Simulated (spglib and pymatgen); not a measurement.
```cif
data_B2Ir3Nd
_chemical_formula_sum 'Nd1 B2 Ir3'
_space_group_name_H-M_alt 'P6/mmm'
_space_group_IT_number 191
_space_group_name_Hall '-P 6 2'
_cell_length_a 5.65573
_cell_length_b 5.65573
_cell_length_c 2.96739
_cell_angle_alpha 90.000
_cell_angle_beta 90.000
_cell_angle_gamma 120.000
loop_
_atom_site_label
_atom_site_type_symbol
_atom_site_symmetry_multiplicity
_atom_site_Wyckoff_symbol
_atom_site_fract_x
_atom_site_fract_y
_atom_site_fract_z
_atom_site_occupancy
Nd1 Nd 1 b 0.00000 0.00000 0.50000 1
B1 B 2 d 0.33333 0.66667 0.50000 1
Ir1 Ir 3 f 0.00000 0.50000 0.00000 1
```

Question: Describe the stacking of atomic layers parallel to (110) and the surface mesh of an ideal cut.

Answer: Surface mesh 2.967 Å × 9.796 Å, angle 90.0°, area 29.07 Å². The stacking repeats (up to a lateral shift) every 2.828 Å. Layers (atoms within 0.1 Å grouped), per mesh:

```
layer  height (Å)     atoms  gap to next (Å)
-----  ----------  --------  ---------------
1            0.00       Ir2             1.41
2            1.41  B2 Ir Nd             1.41
```

Coordinates from mp-1025068 of the Materials Project (computed, not measured). Analysis: spglib and pymatgen, 0.01 Å.
